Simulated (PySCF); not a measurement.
Gas-phase reaction: 4 SF3 → 3 SF4 + S

Method: PySCF energies (xtb for GFN2) plus ideal-gas RRHO corrections (1 bar). Table values come from the NASA 1993 polynomials. After a fit of one offset per element over all species, the range-separated, M06-2X, PBE0/def2-QZVP and CCSD(T)/def2-TZVPP enthalpies, where run, lie to one side of the table for SF3 (+47 kJ/mol): a fault of the table's entry, another state or a shared error of the levels is possible; this was not checked at source. † marks an energy on the PBE0/def2-TZVP geometry and frequencies; other levels use their own. MP2 freezes the core. 6-31G* has spherical d functions here. Open shells (unrestricted): SF3 (multiplicity 2), S (multiplicity 3); the rest are closed-shell singlets. GFN2 has no spin-polarisation term. Spin-orbit splitting is ignored; it lowers the true energy and changes the entropy of S. B3LYP is the form with VWN-RPA correlation. For this reaction the table lies outside the span of B3LYP, CCSD(T), M06-2X, MP2, PBE0, r2SCAN, ωB97M-V, ωB97X-V in their largest bases here; which side is off was not settled. MP2 isn't extrapolated to the basis-set limit. The table's entry may be an old estimate for SF3, SF4 (not checked at source). Warning, point group unlike the PBE0 one: SF3 (GFN2-xTB).

```tsv
level	ΔH°(298 K), kJ
table	-0.4
B3LYP/6-31G*	-175.8
GFN2-xTB	-522.3
HF/6-31G*	[?]
M06-2X/def2-TZVP†	-236.8
MP2/def2-SVP†	[?]
MP2/def2-TZVPP†	-284.9
PBE/def2-TZVP†	[?]
PBE0/def2-SVP†	-167.2
PBE0/def2-TZVP	[?]
r2SCAN/def2-TZVP†	-156.1
ωB97X-V/def2-TZVP†	-198.8
```

Task: What belongs in the gaps?

Result: 
- HF/6-31G*, ΔH°(298 K), kJ: -304.8
- MP2/def2-SVP†, ΔH°(298 K), kJ: -263.1
- PBE/def2-TZVP†, ΔH°(298 K), kJ: -98.6
- PBE0/def2-TZVP, ΔH°(298 K), kJ: -175.1
